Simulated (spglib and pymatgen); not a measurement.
**Ho$_{3}$Co$_{2}$Si$_{7}$: a form to analyse**

```yaml
crystal:
  lattice:
    - [4.03270, 0.00000, 0.00000]
    - [0.00000, 1.98807, 12.25555]
    - [0.00000, -1.98807, 12.25555]
  atoms:
    - { symbol: Ho, position: [0.50000, 0.90230, 0.90230] }
    - { symbol: Ho, position: [0.50000, 0.53400, 0.53400] }
    - { symbol: Ho, position: [0.00000, 0.21900, 0.21900] }
    - { symbol: Co, position: [0.00000, 0.34720, 0.34720] }
    - { symbol: Co, position: [0.00000, 0.08870, 0.08870] }
    - { symbol: Si, position: [0.00000, 0.62890, 0.62890] }
    - { symbol: Si, position: [0.00000, 0.43900, 0.43900] }
    - { symbol: Si, position: [0.50000, 0.12920, 0.12920] }
    - { symbol: Si, position: [0.00000, 0.99660, 0.99660] }
    - { symbol: Si, position: [0.00000, 0.80670, 0.80670] }
    - { symbol: Si, position: [0.50000, 0.70480, 0.70480] }
    - { symbol: Si, position: [0.50000, 0.30680, 0.30680] }
```

**Question.** Give the reciprocal lattice vectors (with 2π) and the volume of the Brillouin zone.

**Answer.** rows in 1/Å:
```
 1.5581   0.0000   0.0000
 0.0000   1.5802   0.2563
 0.0000  -1.5802   0.2563
```

Zone volume 1.262 Å⁻³.

**Question.** Reduce the Γ-centred 11×11×11 Monkhorst–Pack mesh by symmetry and time reversal: how many points are left?

**Answer.** 216 of 1331.

The structure is the DFT-relaxed one (GGA, GGA+U or r2SCAN) of Materials Project entry mp-1212314. Analysis: spglib and pymatgen, 0.01 Å.
